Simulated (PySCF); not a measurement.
Gas-phase reaction: 4 (CH₃)₂Si ⇌ 2 SiH₃ + C₄H₂ + 2 (CH₃)₂SiH₂

Energies from PySCF, thermal terms from the rigid-rotor harmonic-oscillator model, ideal gas at 1 bar. † marks an energy on the PBE0/def2-TZVP geometry and frequencies; other levels use their own. Open shells (unrestricted): SiH₃ (multiplicity 2); the rest are closed-shell singlets. (CH₃)₂Si: computed as isolated molecules; such fragments, hydroxides, amides, oligomers or adducts are transient or little studied in the gas.

PBE/def2-SVP gives ΔH°(298 K) = 91 kJ.

Question: What do PBE0/def2-SVP†, PBE0/def2-TZVP, BLYP/def2-TZVP† give?

Answer: PBE0/def2-SVP†: 103 kJ; PBE0/def2-TZVP: 97 kJ; BLYP/def2-TZVP†: 46 kJ. For scale, ΔH°(298 K) is 91 kJ at this level, 140 kJ at ωB97M-V/def2-TZVP†, and runs from -51 to 161 kJ over the 20 levels computed († marks an energy on the PBE0/def2-TZVP geometry).
